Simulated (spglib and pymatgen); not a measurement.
# PrB$_{2}$Pt$_{2}$C: one structure

Space group I4/mmm (No. 139); a = 3.8743 Å, b = 3.8743 Å, c = 10.8069 Å, α = 90.00°, β = 90.00°, γ = 90.00°

```
atom  site  symmetry       x       y       z
----  ----  --------  ------  ------  ------
Pr      2a     4/mmm  0.0000  0.0000  0.0000
B       4e       4mm  0.0000  0.0000  0.3627
Pt      4d      -4m2  0.0000  0.5000  0.2500
C       2b     4/mmm  0.0000  0.0000  0.5000
```

Question: Compute the powder pattern for Mo Kα radiation (λ = 0.71073 Å).

Answer: Simulated powder pattern, Mo Kα, λ = 0.71073 Å (kinematic, ideal powder, no thermal factors, no anomalous dispersion; the 30 strongest lines at most, above 1 %, up to 2θ = 45°):

```csv
2θ (°),d (Å),I/Imax (%),hkl
7.54,5.403,31,(002)
11.18,3.647,13,(101)
14.91,2.740,11,(110)
15.12,2.702,31,(004)
15.48,2.638,8.6,(103)
16.73,2.443,100,(112)
21.14,1.937,28,(200)
21.29,1.924,12,(114)
21.70,1.888,3.2,(105)
22.48,1.824,9.5,(202)
22.76,1.801,2.2,(006)
23.98,1.711,3.8,(211)
26.09,1.574,28,(204)
26.31,1.561,4.0,(213)
27.32,1.505,27,(116)
30.07,1.370,10,(220)
30.48,1.352,2.3,(215)
30.50,1.351,4.8,(008)
31.05,1.328,3.9,(222)
31.26,1.319,3.5,(206)
33.72,1.225,2.7,(310)
33.82,1.222,13,(224)
34.11,1.212,2.6,(118)
34.61,1.195,25,(312)
37.14,1.116,4.8,(314)
37.41,1.108,10,(208)
41.07,1.013,15,(316)
41.40,1.005,6.8,(1 1 10)
43.05,0.969,3.3,(400)
43.37,0.962,6.3,(228)
```

Coordinates from mp-12986 of the Materials Project (computed, not measured). (spglib and pymatgen; tolerance 0.01 Å.)
